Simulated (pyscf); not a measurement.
Optimised with ωB97X-D3(BJ)/def2-SVP in PySCF.

**Question.** F–SiH₂–SiH₃ (SMILES F[SiH2][SiH3]) + H₃Si–SiH₃ (SMILES [SiH3][SiH3]) → H₃Si–SiH₂–SiH₂–SiH₃ (SMILES [SiH3][SiH2][SiH2][SiH3]) + HF (SMILES F)
Surface: singlet. Broken: F–Si, H–Si. Formed: Si–Si, F–H. Give ΔE‡ and ΔE from ωB97M-D3(BJ)/def2-TZVP, relative to the separated reactants.

**Answer.** ΔE‡ = 259.7 kJ/mol, ΔE = +114.4 kJ/mol. Zero-point energy shifts the barrier by -1.6 kJ/mol. It is a four-centre exchange, with an imaginary mode of 1235i cm⁻¹. At the saddle there is also a short H–Si contact that neither side keeps. One saddle was located; it need not be the lowest between these sides.
